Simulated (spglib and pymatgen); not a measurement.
**Yb6Al7Cu16: one structure**

A powder of Yb6Al7Cu16 is cubic.

Simulated powder pattern, Mo Kα, λ = 0.71073 Å (kinematic, ideal powder, no thermal factors, no anomalous dispersion; the 18 strongest lines at most, above 1 %, up to 2θ = 45°):

```
2θ (°)  I/Imax (%)
------  ----------
11.48           63
14.46           15
14.83           14
16.26           30
17.25           97
18.80          100
19.95           20
23.79           19
25.62           18
27.33           19
28.36           25
28.95           17
30.49           12
31.97           11
32.86           14
33.38           20
34.75           26
38.58           12
```

### Question
What lattice and cell parameters give these lines?

### Answer
Centring F, a = b = c = 12.311 Å, α = β = γ = 90.00°. Lines: 11.48° (222), 14.46° (331), 14.83° (420), 16.26° (422), 17.25° (511)+(333), 18.80° (440), 19.95° (600)+(442), 23.79° (551)+(711), 25.62° (731)+(553), 27.33° (733), 28.36° (822)+(660), 28.95° (555)+(751), 30.49° (753)+(911), 31.97° (931), 32.86° (844), 33.38° (933)+(771), 34.75° (951)+(773), 38.58° (11 3 1)+(955). The structure behind the pattern has space group Fm-3m (No. 225); the lines alone need not fix it.

Structure: Materials Project mp-1193533, relaxed with DFT. By spglib and pymatgen, symprec 0.01 Å.
